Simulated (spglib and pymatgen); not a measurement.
```
CELL_PARAMETERS angstrom
     12.52176     0.00000     0.00000
      0.00000    11.62908     0.00000
     -1.25606     0.00000     6.43412
ATOMIC_POSITIONS crystal
  Cu 0.01630 0.64290 0.23920
  Cu 0.98370 0.35710 0.76080
  Cu 0.98370 0.14290 0.26080
  Cu 0.01630 0.85710 0.73920
  P  0.59360 0.46730 0.22880
  P  0.40640 0.53270 0.77120
  P  0.40640 0.96730 0.27120
  P  0.59360 0.03270 0.72880
  P  0.85720 0.56880 0.29770
  P  0.14280 0.43120 0.70230
  P  0.14280 0.06880 0.20230
  P  0.85720 0.93120 0.79770
  P  0.78010 0.64200 0.55240
  P  0.21990 0.35800 0.44760
  P  0.21990 0.14200 0.94760
  P  0.78010 0.85800 0.05240
  P  0.84180 0.45790 0.56860
  P  0.15820 0.54210 0.43140
  P  0.15820 0.95790 0.93140
  P  0.84180 0.04210 0.06860
  Se 0.69460 0.34610 0.46050
  Se 0.30540 0.65390 0.53950
  Se 0.30540 0.84610 0.03950
  Se 0.69460 0.15390 0.96050
  Se 0.71920 0.51850 0.03770
  Se 0.28080 0.48150 0.96230
  Se 0.28080 0.01850 0.46230
  Se 0.71920 0.98150 0.53770
  Se 0.59930 0.62870 0.42960
  Se 0.40070 0.37130 0.57040
  Se 0.40070 0.12870 0.07040
  Se 0.59930 0.87130 0.92960
  Cl 0.02680 0.82730 0.39580
  Cl 0.97320 0.17270 0.60420
  Cl 0.97320 0.32730 0.10420
  Cl 0.02680 0.67270 0.89580
```

Determine the space group and list the independent atoms.

Monoclinic, point group 2/m, Pearson symbol mP36; the primitive cell holds 36 atoms. Sites, in one of the equivalent choices of origin:

Space group P2₁/c (No. 14); a = 12.5218 Å, b = 11.6291 Å, c = 6.5556 Å, α = γ = 90.00°, β = 101.05°

```tsv
atom	site	symmetry	x	y	z
Cu	4e	1	0.0163	0.6429	0.2392
P	4e	1	0.5936	0.4673	0.2288
P	4e	1	0.1428	0.0688	0.2023
P	4e	1	0.2199	0.3580	0.4476
P	4e	1	0.8418	0.0421	0.0686
Se	4e	1	0.3054	0.8461	0.0395
Se	4e	1	0.2808	0.0185	0.4623
Se	4e	1	0.4007	0.1287	0.0704
Cl	4e	1	0.0268	0.8273	0.3958
```

Coordinates from mp-1196912 of the Materials Project (computed, not measured). Analysis: spglib and pymatgen, 0.01 Å.
